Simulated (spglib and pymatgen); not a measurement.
Simulated powder pattern, Fe Kα, λ = 1.93735 Å (kinematic, ideal powder, no thermal factors, no anomalous dispersion; the 14 strongest lines at most, above 1 %, up to 2θ = 90°):

| 2θ (°) | I/Imax (%) |
|---|---|
| 23.41 | 47 |
| 33.48 | 21 |
| 34.11 | 19 |
| 41.26 | 72 |
| 41.79 | 67 |
| 47.88 | 51 |
| 48.55 | 100 |
| 54.57 | 20 |
| 70.36 | 15 |
| 70.57 | 60 |
| 71.83 | 15 |
| 85.31 | 21 |
| 86.36 | 19 |
| 89.60 | 15 |

Problem. Pick the candidate that matches the pattern.
A) Cu2AgO4, P-1 (No. 2), a = 3.6171 Å, b = 4.6126 Å, c = 5.2465 Å, α = 82.26°, β = 86.68°, γ = 82.57°
B) CaTiO3, R-3, hexagonal axes (No. 148), a = b = 5.3410 Å, c = 15.1737 Å, α = β = 90.00°, γ = 120.00°
C) CaH2O2, C2 (No. 5), a = 6.3170 Å, b = 3.5914 Å, c = 5.0112 Å, α = γ = 90.00°, β = 97.25°
D) CaAgO2, Cmmm (No. 65), a = 6.7255 Å, b = 9.5496 Å, c = 3.3027 Å, α = β = γ = 90.00°

Solution. D, CaAgO2, Cmmm (No. 65), a = 6.7255 Å, b = 9.5496 Å, c = 3.3027 Å, α = β = γ = 90.00°

Other candidates: CaTiO3, DFT-relaxed, Materials Project mp-754701; Cu2AgO4, DFT-relaxed, Materials Project mp-1225882; CaH2O2, DFT-relaxed, Materials Project mp-626644.

Structure: Materials Project mp-997005, relaxed with DFT. (spglib and pymatgen; tolerance 0.01 Å.)
